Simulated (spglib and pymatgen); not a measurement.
## KPH₂O₄: one structure

A powder of KPH₂O₄ is tetragonal.

Simulated powder pattern, Cu Kα1, λ = 1.54056 Å (kinematic, ideal powder, no thermal factors, no anomalous dispersion; the 18 strongest lines at most, above 1 %, up to 2θ = 90°):

| 2θ (°) | I/Imax (%) |
|---|---|
| 12.93 | 89 |
| 17.13 | 54 |
| 22.01 | 14 |
| 23.41 | 15 |
| 26.02 | 15 |
| 27.62 | 100 |
| 27.64 | 74 |
| 30.96 | 87 |
| 34.01 | 39 |
| 34.66 | 16 |
| 35.60 | 16 |
| 36.52 | 28 |
| 41.70 | 16 |
| 44.36 | 47 |
| 48.86 | 38 |
| 57.49 | 13 |
| 58.97 | 14 |
| 61.29 | 14 |

Assign Miller indices and find the cell.

Centring I, a = 9.1258 Å, b = 9.1258 Å, c = 10.3424 Å, α = 90.00°, β = 90.00°, γ = 90.00°. Lines: 12.93° (101), 17.13° (002), 22.01° (112), 23.41° (211)+(121), 26.02° (202), 27.62° (220), 27.64° (103), 30.96° (310)+(130), 34.01° (213)+(123), 34.66° (004), 35.60° (312)+(132), 36.52° (231)+(321), 41.70° (411)+(141), 44.36° (323)+(233), 48.86° (143)+(413), 57.49° (325)+(235), 58.97° (530)+(350), 61.29° (145)+(415). The structure behind the pattern has space group I-4 (No. 82); the lines alone need not fix it.

The structure is the DFT-relaxed one (GGA, GGA+U or r2SCAN) of Materials Project entry mp-695799. Analysis: spglib and pymatgen, 0.01 Å.
